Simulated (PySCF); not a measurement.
Ligand exchange on a metal centre used in film growth or etching (Cd OCH3-Br). Gas-phase values, no solvent. One relaxed conformer stands for each flexible species; it need not be the lowest.

The HOMO from two functionals at the same geometries (r2SCAN-D4/def2-SVP), both in PySCF: PBE-D3(BJ)/def2-TZVP and B3LYP-D3(BJ)/def2-TZVP. B3LYP has the VWN-RPA correlation part, as in Gaussian. 

```
species                                      B3LYP-D3(BJ)/def2-TZVP (eV)
-------------------------------------------  ---------------------------
0 of 2 OCH3 replaced by Br ([Cd(OCH3)2])                           -6.97
1 of 2 OCH3 replaced by Br ([Cd(OCH3)(Br)])                        -7.25
2 of 2 OCH3 replaced by Br                                         -8.13
```

### Question
What does PBE-D3(BJ)/def2-TZVP give for each?

### Answer

- 0 of 2 OCH3 replaced by Br ([Cd(OCH3)2]): -5.67
- 1 of 2 OCH3 replaced by Br ([Cd(OCH3)(Br)]): -5.99
- 2 of 2 OCH3 replaced by Br: -7.15
Over these rows, drawn at random from the members with no instability flagged (it was tested for open shells, ions and some series alone), PBE minus B3LYP-D3(BJ): mean +1.18 eV, from +0.98 eV to +1.30 eV.
